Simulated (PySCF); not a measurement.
Gas-phase reaction: Al(OH)3 + 3 F2 ⇌ AlF2OH + 2 FO + 2 HF

Method: PySCF energies plus ideal-gas RRHO corrections (1 bar). † marks an energy on the PBE0/def2-TZVP geometry and frequencies; other levels use their own. CCSD(T) freezes the core. 6-31G* has spherical d functions here. Open shells (unrestricted): FO (multiplicity 2); the rest are closed-shell singlets. Spin-orbit splitting is ignored; it lowers the true energy and changes the entropy of FO. Al(OH)3, AlF2OH: computed as isolated molecules; such fragments, hydroxides, amides, oligomers or adducts are transient or little studied in the gas. CCSD(T) isn't extrapolated to the basis-set limit.

PBE0/def2-TZVP gives ΔH°(298 K) = -495 kJ.

What do HF/6-31G*, ωB97M-V/def2-TZVP†, CCSD(T)/def2-TZVPP† give?

HF/6-31G*: -692 kJ; ωB97M-V/def2-TZVP†: -474 kJ; CCSD(T)/def2-TZVPP†: -478 kJ. For scale, ΔH°(298 K) is -495 kJ at this level, -474 kJ at ωB97M-V/def2-TZVP†, and runs from -730 to 24 kJ over the 20 levels computed († marks an energy on the PBE0/def2-TZVP geometry).
